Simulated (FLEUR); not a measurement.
# 1 ML Cr on W(001), 3 substrate layers: which magnetic order is lowest

Wanted: the moments of 1 ML Cr on W(001), 3 substrate layers and the energy of each order that was tried.

Main program and level: FLEUR MaX-R8.1; PBE; all-electron FLAPW film, Dirac cores, scalar-relativistic bands.

## Step 1: Starting point

The cell holds 4 atoms: 3 W and 1 Cr. Cell: a = 3.165 Å, b = 3.165 Å, c = 18.694 Å, α = 90.0°, β = 90.0°, γ = 90.0°. Vacuum lies along c.

Coordinates:

```cif
data_structure
_symmetry_space_group_name_H-M 'P 1'
_symmetry_Int_Tables_number 1
_cell_length_a 3.1647
_cell_length_b 3.1647
_cell_length_c 18.6939
_cell_angle_alpha 90.000
_cell_angle_beta 90.000
_cell_angle_gamma 90.000
_cell_volume 187.22
loop_
_atom_site_label
_atom_site_type_symbol
_atom_site_fract_x
_atom_site_fract_y
_atom_site_fract_z
_atom_site_occupancy
W1 W 0.00000 0.00000 0.37445 1
W2 W 0.50000 0.50000 0.45910 1
W3 W 0.00000 0.00000 0.54375 1
Cr4 Cr 0.50000 0.50000 0.61667 1
```

It is built of layers of W (space group 229) and Cr (space group 229).

## Step 2: Run 1 (ferro +)

The parallel start comes first: it shows whether parallel moments hold.

inpgen writes inp.xml from crystal.txt; cutoffs, mixing, functional, smearing and local orbitals are then set in the file. The k list default-1 (kpts.xml, not shown) is a Γ-centred 12×12×1 mesh; where the ranks do not divide the number of points, some are split in two of half the weight.

Input file inp.xml:

```
<?xml version="1.0" encoding="UTF-8" standalone="no"?>
<fleurInput fleurInputVersion="0.39">
   <comment>
      CrW3
   </comment>
   <calculationSetup>
      <cutoffs Kmax="3.6" Gmax="10.8" GmaxXC="10.8" numbands="0"/>
      <scfLoop itmax="140" minDistance="0.00002" maxIterBroyd="15" imix="Anderson" alpha="0.03" precondParam="0.0" spinf="2.0" sdNocoIR="T"/>
      <coreElectrons ctail="T" frcor="F" kcrel="0" coretail_lmax="0"/>
      <xcFunctional name="pbe" relativisticCorrections="F"/>
      <magnetism jspins="2"/>
      <soc l_soc="F" theta="0.0" phi="0.0" spav="F"/>
      <expertModes spex="0" secvar="F"/>
      <geometryOptimization l_f="F" forcealpha="1.0" forcemix="BFGS" epsdisp="0.00001" epsforce="0.00001"/>
      <ldaU l_linMix="F" mixParam="0.05" spinf="1.0"/>
   </calculationSetup>
   <cell>
      <bzIntegration valenceElectrons="56.0" mode="hist" fermiSmearingEnergy="0.00183747">
         <kPointListSelection listName="default-1"/>
         <xi:include xmlns:xi="http://www.w3.org/2001/XInclude" href="kpts.xml"> </xi:include>
      </bzIntegration>
      <xi:include xmlns:xi="http://www.w3.org/2001/XInclude" href="sym.xml"> </xi:include>
      <filmLattice scale="1.0" dVac="14.06" dTilda="16.56">
         <bravaisMatrixFilm>
            <row-1>    5.9803973692603734     0.0000000000000000</row-1>
            <row-2>    0.0000000000000000     5.9803973692603734</row-2>
         </bravaisMatrixFilm>
         <vacuumEnergyParameters vacuum="1" spinUp="-.25" spinDown="-.25"/>
         <vacuumEnergyParameters vacuum="2" spinUp="-.25" spinDown="-.25"/>
      </filmLattice>
   </cell>
   <atomSpecies>
      <species name="Tungsten (W)" element="W" atomicNumber="74">
         <mtSphere radius="2.35" gridPoints="777" logIncrement="0.017"/>
         <atomicCutoffs lmax="8" lnonsphr="6"/>
         <electronConfig flipSpins="F">
            <coreConfig>(1s1/2) (2s1/2) (2p1/2) (2p3/2) (3s1/2) (3p1/2) (3p3/2) (4s1/2) (3d3/2) (3d5/2) (4p1/2) (4p3/2) (4d3/2) (4d5/2) (4f5/2) (4f7/2)</coreConfig>
            <valenceConfig>(5s1/2) (5p1/2) (5p3/2) (6s1/2) (5d3/2) (5d5/2)</valenceConfig>
            <stateOccupation state="(5d3/2)" spinUp="0.800000" spinDown="0.800000"/>
            <stateOccupation state="(5d5/2)" spinUp="1.200000" spinDown="1.200000"/>
         </electronConfig>
         <energyParameters s="6" p="6" d="5" f="5"/>
         <lo type="SCLO" l="0" n="5" eDeriv="0"/>
         <lo type="SCLO" l="1" n="5" eDeriv="0"/>
      </species>
      <species name="Chromium (3.500" element="Cr" atomicNumber="24">
         <mtSphere radius="2.35" gridPoints="777" logIncrement="0.016"/>
         <atomicCutoffs lmax="8" lnonsphr="6"/>
         <electronConfig flipSpins="F">
            <coreConfig>(1s1/2) (2s1/2) (2p1/2) (2p3/2)</coreConfig>
            <valenceConfig>(3s1/2) (3p1/2) (3p3/2) (4s1/2) (3d3/2) (3d5/2)</valenceConfig>
            <stateOccupation state="(4s1/2)" spinUp="0.5" spinDown="0.5"/>
            <stateOccupation state="(3d3/2)" spinUp="1.25" spinDown="0.75"/>
            <stateOccupation state="(3d5/2)" spinUp="3.0" spinDown="0.0"/>
         </electronConfig>
         <energyParameters s="4" p="4" d="3" f="4"/>
         <lo type="SCLO" l="0" n="3" eDeriv="0"/>
         <lo type="SCLO" l="1" n="3" eDeriv="0"/>
      </species>
   </atomSpecies>
   <atomGroups>
      <atomGroup species="Tungsten (W)">
         <filmPos label="                   1">.0000000000 .0000000000 -4.2783482628</filmPos>
         <force calculate="T" relaxXYZ="TTT"/>
      </atomGroup>
      <atomGroup species="Tungsten (W)">
         <filmPos label="                   2">1.000/2.000 1.000/2.000 -1.2881198575</filmPos>
         <force calculate="T" relaxXYZ="TTT"/>
      </atomGroup>
      <atomGroup species="Tungsten (W)">
         <filmPos label="                   3">.0000000000 .0000000000 1.7020732216</filmPos>
         <force calculate="T" relaxXYZ="TTT"/>
      </atomGroup>
      <atomGroup species="Chromium (3.500">
         <filmPos label="                   4">1.000/2.000 1.000/2.000 4.2783482628</filmPos>
         <force calculate="T" relaxXYZ="TTT"/>
      </atomGroup>
   </atomGroups>
   <output dos="F" band="F" slice="F">
      <bandDOS minEnergy="-.5*Htr" maxEnergy="0.5*Htr" sigma="0.015" storeEVData="T"/>
      <plotting iplot="0" polar="F">
         <plot TwoD="T" vec1="  1.0  0.0  0.0" vec2="  0.0  1.0  0.0" vec3="  0.0  0.0  1.0" zero="  0.0  0.0 -0.5" file="plot"/>
      </plotting>
      <moessbauerParams electricFieldGradient="F" isomerShift="F" coreHyperfine="F" valenceHyperfine="F"/>
   </output>
</fleurInput>
```

Input file crystal.txt:

```
CrW3
&input film=T cartesian=F /
3.16469000000  0.00000000000  0.00000000000
0.00000000000  3.16469000000  0.00000000000
0.00000000000  0.00000000000  1.00000000000
1.8897261246
1.0 1.0 1.0

4
74 0.00000000000  0.00000000000  -4.27834826283
74 0.50000000000  0.50000000000  -1.28811985750
74 0.00000000000  0.00000000000  1.70207322155
24 0.50000000000  0.50000000000  4.27834826283 : 3.500

&kpt div1=12 div2=12 div3=1 gamma=T /
```

On the command line:

```
OMP_NUM_THREADS=1 inpgen -f crystal.txt > inpgen.log  # inp.xml is then edited as shown
OMP_NUM_THREADS=1 mpirun -n 4 fleur_MPI > fleur.log
```

What it wrote:

```text
Welcome to FLEUR        (www.flapw.de)
      MaX-Release 8.1          (www.max-centre.eu)

 ========== k-point set info ==========
 Selected k-point list: default-1
 k-point list type: mesh
 12 x 12 x 1
 Number of k points: 28

 ------------Calculation Setup---------------------------
 Number of MPI-tasks      :            4
 Number of PE/node        :            4
 Number of OMP-threads    :            1
 k-points in parallel     :            4
 pe's per k-point         :            1
 No of k-point loops      :            7
 Eigenvalue solver        :       lapack
 Number of basis functions:          507
 Approximate size of matrices (H+S) per k-point:         0.008 GB
 --------------------------------------------------------
 Iteration:     1   Distance:      44.18722129 me/bohr^3
 Iteration:     2   Distance:      18.64381124 me/bohr^3
 Iteration:     3   Distance:      27.05766864 me/bohr^3
 Iteration:     4   Distance:      12.32503581 me/bohr^3
 Iteration:     5   Distance:      15.94688236 me/bohr^3
 Iteration:     6   Distance:       8.83210759 me/bohr^3
 Iteration:     7   Distance:       5.36288192 me/bohr^3
 Iteration:     8   Distance:       5.76243841 me/bohr^3
 Iteration:     9   Distance:       2.77417510 me/bohr^3
 Iteration:    10   Distance:       4.13379717 me/bohr^3
[... 37 iterations left out ...]
 Iteration:    48   Distance:       0.00074360 me/bohr^3
 Iteration:    49   Distance:       0.00047897 me/bohr^3
 Iteration:    50   Distance:       0.00034687 me/bohr^3
 Iteration:    51   Distance:       0.00028799 me/bohr^3
 Iteration:    52   Distance:       0.00021225 me/bohr^3
 Iteration:    53   Distance:       0.00010846 me/bohr^3
 Iteration:    54   Distance:       0.00011322 me/bohr^3
 Iteration:    55   Distance:       0.00007369 me/bohr^3
 Iteration:    56   Distance:       0.00004355 me/bohr^3
 Iteration:    57   Distance:       0.00001819 me/bohr^3

 ********************************************************************
 Run finished successfully
 Stop message:
   all done
 ********************************************************************

--- out.xml (last complete iteration) ---
<iteration numberForCurrentRun="   57" overallNumber="   57">
         [... left out ...]
         <bandgap value="0.0009854900" units="eV"/>
         <sumValenceSingleParticleEnergies value="-66.2432704107" units="Htr"/>
         <FermiEnergy value="-0.1414810212" units="Htr"/>
         <valenceDensity>
            <mtCharges spin="1">
               <mtCharge atomType="1" total="5.5613140" s="1.1490076" p="3.0116670" d="1.3890396" f="0.0097742"/>
               <mtCharge atomType="2" total="5.8052422" s="1.1647431" p="3.0682590" d="1.5516553" f="0.0173705"/>
               <mtCharge atomType="3" total="5.5333919" s="1.1571756" p="3.0620334" d="1.2910593" f="0.0193490"/>
               <mtCharge atomType="4" total="7.5051658" s="1.1720470" p="3.1060974" d="3.2170035" f="0.0079395"/>
            </mtCharges>
            <mtCharges spin="2">
               <mtCharge atomType="1" total="5.7910317" s="1.1585874" p="3.0141010" d="1.6070774" f="0.0095513"/>
               <mtCharge atomType="2" total="5.6982622" s="1.1615413" p="3.0789813" d="1.4344386" f="0.0195751"/>
               <mtCharge atomType="3" total="5.9419046" s="1.1697473" p="3.0729672" d="1.6828432" f="0.0139460"/>
               <mtCharge atomType="4" total="5.0977076" s="1.1476553" p="3.1092850" d="0.8287281" f="0.0096449"/>
            </mtCharges>
            <spinDependentCharge spin="1" total="28.9204019" interstitial="4.3397132" mtSpheres="24.4051139" vacuum1="0.0878237" vacuum2="0.0877510"/>
            <spinDependentCharge spin="2" total="27.0795983" interstitial="4.3960411" mtSpheres="22.5289062" vacuum1="0.0350210" vacuum2="0.1196301"/>
            <totalCharge value="56.0000002301"/>
         </valenceDensity>
         [... left out ...]
         <allElectronCharges>
            <spinDependentCharge spin="1" total="123.9204016" interstitial="4.3561618" mtSpheres="119.3886109" vacuum1="0.0878237" vacuum2="0.0878051"/>
            <spinDependentCharge spin="2" total="122.0795980" interstitial="4.4126949" mtSpheres="117.5121970" vacuum1="0.0350210" vacuum2="0.1196852"/>
            <totalCharge value="245.9999995595"/>
         </allElectronCharges>
         <magneticMomentsInMTSpheres units="muBohr">
            <globalMagMoment atomType="1" vec="0.00000   0.00000  -0.22964"/>
            <localMagMoment atomType="1" vec="0.00000   0.00000  -0.22964"/>
            <globalMagMoment atomType="2" vec="0.00000   0.00000   0.10695"/>
            <localMagMoment atomType="2" vec="0.00000   0.00000   0.10695"/>
            <globalMagMoment atomType="3" vec="0.00000   0.00000  -0.40835"/>
            <localMagMoment atomType="3" vec="0.00000   0.00000  -0.40835"/>
            <globalMagMoment atomType="4" vec="0.00000   0.00000   2.40745"/>
            <localMagMoment atomType="4" vec="0.00000   0.00000   2.40745"/>
         </magneticMomentsInMTSpheres>
         <moessbauerParams unitsHFF="kG" unitsIS="e/bohr^3" unitsEFG="Htr/bohr^2">
         </moessbauerParams>
         <totalEnergy value="   -49549.1424131984" units="Htr">
            <sumOfEigenvalues value="   -30433.8211761550">
               <coreElectrons value="-30367.5779057443"/>
               <valenceElectrons value="-66.2432704107"/>
            </sumOfEigenvalues>
            <densityCoulombPotentialIntegral value="-84805.6664482343"/>
            <densityEffectivePotentialIntegral value="-86146.0045499089"/>
            <chargeDenXCDenIntegral value="-1024.8710975867"/>
            <FockExchangeEnergyValence value="0.0000000000"/>
            <FockExchangeEnergyCore value="0.0000000000"/>
            <atomTypeDependentContributions atomType="1">
               <electronNucleiInteractionDifferentMTs value="20161.8461914008"/>
               <MadelungTerm value="-31.1779151444"/>
            </atomTypeDependentContributions>
            <atomTypeDependentContributions atomType="2">
               <electronNucleiInteractionDifferentMTs value="20164.7204466441"/>
               <MadelungTerm value="-28.6458981319"/>
            </atomTypeDependentContributions>
            <atomTypeDependentContributions atomType="3">
               <electronNucleiInteractionDifferentMTs value="20164.1998350609"/>
               <MadelungTerm value="-29.0794459257"/>
            </atomTypeDependentContributions>
            <atomTypeDependentContributions atomType="4">
               <electronNucleiInteractionDifferentMTs value="1249.1410026295"/>
               <MadelungTerm value="-4.8107303112"/>
            </atomTypeDependentContributions>
            <tkbTimesEntropy value="0.0014121663"/>
            <freeEnergy value="-49549.1438253647"/>
            <extrapolationTo0K value="-49549.1431192816"/>
         </totalEnergy>
         <densityConvergence units="me/bohr^3">
            <chargeDensity spin="1" distance="0.0000164945"/>
            <chargeDensity spin="2" distance="0.0000059343"/>
            <overallChargeDensity distance="0.0000181937"/>
            <spinDensity distance="0.0000168393"/>
         </densityConvergence>
      </iteration>
```

Elapsed: 3.6 min, on 4 MPI ranks of Arm Neoverse V1, shared host; peak memory 0.37 GiB; 15 min of CPU time.

Spin moment in the muffin-tin sphere by atom:

| atom | spin moment in the muffin-tin sphere (μB) |
| --- | --- |
| W1 | -0.23 |
| W2 | 0.11 |
| W3 | -0.41 |
| Cr4 | 2.41 |

Read from the output:

| Property | Result |
| --- | --- |
| free energy | -1348300.8908 eV |
| program's band gap on this mesh (in a metal only a level spacing) | 9.85e-4 eV |
| magnetization | 1.841 μB |
| final state | ferromagnetic, with opposed induced moments |

After 57 cycles the largest moment stands at 2.41 μB.

[end of part 1 of 3]

[Logs and program files are shortened in this print: banners, set-up blocks, solver, clock and traceback lines can be left out without a mark of their own.]

[Logs are printed without paths, hosts, clocks, repeated set-up lines and the standing remarks that a program may print on its own settings, such as how far it seeks lower states.]

[Hosts, paths, dates, database ids (printed as entryN), source tags and the programs' standing remarks are cut or masked in the printed files.]

[Where a cell is said to come from a database of computed structures, the database is the Materials Project.]
